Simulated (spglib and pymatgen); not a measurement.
Pd(Se$_{3}$Br)$_{2}$: triclinic, a = 5.1832 Å, b = 7.7761 Å, c = 8.2568 Å, α = 65.39°, β = 80.04°, γ = 85.64°.

**Question.** Give the spacings of the planes (2 -1 1) and (-1 3 3) and the angle between them.

**Answer.** d(2 -1 1) = 2.286 Å, d(-1 3 3) = 1.937 Å, angle between normals 117.3°; both lie in the zone [-6 -7 5].

**Question.** Give the spacings of the planes (3 -2 2) and (122) and the angle between them.

**Answer.** d(3 -2 2) = 1.396 Å, d(122) = 2.994 Å, angle between normals 71.9°; both lie in the zone [-2 -1 2].

**Question.** Compute d for (-1 3 2) and (2 2 -1) and their interplanar angle.

**Answer.** d(-1 3 2) = 2.160 Å, d(2 2 -1) = 1.830 Å, angle between normals 95.0°; both lie in the zone [-7 3 -8].

Structure: Materials Project mp-2422143, relaxed with DFT. By spglib and pymatgen, symprec 0.01 Å.
